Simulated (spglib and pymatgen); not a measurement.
Space group Pmm2 (No. 25); a = 4.214 Å, b = 5.029 Å, c = 4.469 Å, α = 90.00°, β = 90.00°, γ = 90.00°

```
atom  site  symmetry       x       y       z
----  ----  --------  ------  ------  ------
Nb      1a       mm2  0.0000  0.0000  0.6539
Ni      1b       mm2  0.0000  0.5000  0.6684
Ni      1c       mm2  0.5000  0.0000  0.3190
Ni      2h       m..  0.5000  0.2550  0.8438
Ni      2g       m..  0.0000  0.2563  0.1606
Mo      1d       mm2  0.5000  0.5000  0.3499
```

Question: Which reflections appear in the electron diffraction pattern down [010]?

Answer: one of each Friedel pair, out to 0.95 1/Å (kinematic intensities, thin crystal, no double diffraction; above 0.5 % of the strongest):

| hkl | g (1/Å) | d (Å) | I (%) |
|---|---|---|---|
| 001 | 0.224 | 4.469 | 0.8 |
| 101 | 0.326 | 3.066 | 1.7 |
| 1 0 -1 | 0.326 | 3.066 | 1.7 |
| 002 | 0.448 | 2.235 | 20 |
| 200 | 0.475 | 2.107 | 100 |
| 102 | 0.507 | 1.974 | 72 |
| 1 0 -2 | 0.507 | 1.974 | 72 |
| 202 | 0.652 | 1.533 | 9.8 |
| 2 0 -2 | 0.652 | 1.533 | 9.8 |
| 302 | 0.841 | 1.189 | 26 |
| 3 0 -2 | 0.841 | 1.189 | 26 |
| 004 | 0.895 | 1.117 | 11 |
| 104 | 0.926 | 1.080 | 14 |
| 1 0 -4 | 0.926 | 1.080 | 14 |
| 400 | 0.949 | 1.054 | 24 |

The structure is the DFT-relaxed one (GGA, GGA+U or r2SCAN) of Materials Project entry mp-1220426. Analysis: spglib and pymatgen, 0.01 Å.
